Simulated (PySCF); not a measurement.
Gas-phase reaction: BCl3.NH3 + 4 BCl + 2 N ⇌ B3N3Cl3H3 + 2 BCl2

Method: PySCF energies (xtb for GFN2) plus ideal-gas RRHO corrections (1 bar). † marks an energy on the PBE0/def2-TZVP geometry and frequencies; other levels use their own. MP2 freezes the core. Open shells (unrestricted): N (multiplicity 4), BCl2 (multiplicity 2); the rest are closed-shell singlets. GFN2 has no spin-polarisation term. Adducts (BCl3.NH3) have no counterpoise correction, and HF, PBE, BLYP, B3LYP and PBE0 lack dispersion. BCl3.NH3: computed as isolated molecules; such fragments, hydroxides, amides, oligomers or adducts are transient or little studied in the gas. MP2 isn't extrapolated to the basis-set limit.

ωB97X-V/def2-TZVP† gives ΔH°(298 K) = -2248 kJ.

Question: What do GFN2-xTB, MP2/def2-TZVPP†, PBE0/def2-TZVP give?

Answer: GFN2-xTB: -2911 kJ; MP2/def2-TZVPP†: -2249 kJ; PBE0/def2-TZVP: -2306 kJ. For scale, ΔH°(298 K) is -2248 kJ at this level, -2201 kJ at ωB97M-V/def2-TZVP†, and runs from -2911 to -1720 kJ over the 18 levels computed.
